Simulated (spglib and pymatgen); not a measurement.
Space group Cmcm (No. 63); a = 4.0273 Å, b = 16.7328 Å, c = 3.9994 Å, α = 90.00°, β = 90.00°, γ = 90.00°

```
atom  site  symmetry       x       y       z
----  ----  --------  ------  ------  ------
Ce      4c       m2m  0.0000  0.6106  0.2500
Fe      4c       m2m  0.0000  0.1753  0.7500
Si      4c       m2m  0.0000  0.0401  0.7500
Si      4c       m2m  0.0000  0.2502  0.2500
```

The cell is strained by +2 % along [010]; perpendicular directions and fractional coordinates are kept.

Which space group has the crystal after this change?

Orthorhombic, point group mmm (order 8, from 8), Pearson symbol oS16. Sites in one of the equivalent settings:

Space group Cmcm (No. 63); a = 4.027 Å, b = 17.067 Å, c = 3.999 Å, α = 90.00°, β = 90.00°, γ = 90.00°

| atom | site | symmetry | x | y | z |
|---|---|---|---|---|---|
| Ce | 4c | m2m | 0.0000 | 0.6106 | 0.2500 |
| Fe | 4c | m2m | 0.0000 | 0.1753 | 0.7500 |
| Si | 4c | m2m | 0.0000 | 0.0401 | 0.7500 |
| Si | 4c | m2m | 0.0000 | 0.2502 | 0.2500 |

Coordinates from mp-1025523 of the Materials Project (computed, not measured). By spglib and pymatgen, symprec 0.01 Å.
